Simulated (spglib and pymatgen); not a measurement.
Simulated powder pattern, Fe Kα, λ = 1.93735 Å (kinematic, ideal powder, no thermal factors, no anomalous dispersion; the 14 strongest lines at most, above 1 %, up to 2θ = 90°):

```tsv
2θ (°)	I/Imax (%)
23.22	100
25.94	25
27.38	39
32.43	45
33.32	59
42.45	18
43.11	22
44.16	19
44.82	22
46.20	17
47.37	16
55.60	16
58.69	15
62.83	12
```

To which candidate does the pattern belong?
(A) La5Sn3C, P6₃/mcm (No. 193), a = b = 9.5586 Å, c = 6.8782 Å, α = β = 90.00°, γ = 120.00°
(B) Nd2Sn2O7, Fd-3m, origin choice 1 (No. 227), a = b = c = 10.6187 Å, α = β = γ = 90.00°
(C) Sn(CO2)2, C2/c (No. 15), a = 10.5613 Å, b = 5.7992 Å, c = 8.5011 Å, α = γ = 90.00°, β = 125.19°
(D) Mn3SnC, Pm-3m (No. 221), a = b = c = 3.8935 Å, α = β = γ = 90.00°

C, Sn(CO2)2, C2/c (No. 15), a = 10.5613 Å, b = 5.7992 Å, c = 8.5011 Å, α = γ = 90.00°, β = 125.19°

Other candidates: La5Sn3C, DFT-relaxed, Materials Project mp-1189433; Mn3SnC, DFT-relaxed, Materials Project mp-20860; Nd2Sn2O7, DFT-relaxed, Materials Project mp-17114.

Structure: Materials Project mp-542769, relaxed with DFT. Analysis: spglib and pymatgen, 0.01 Å.
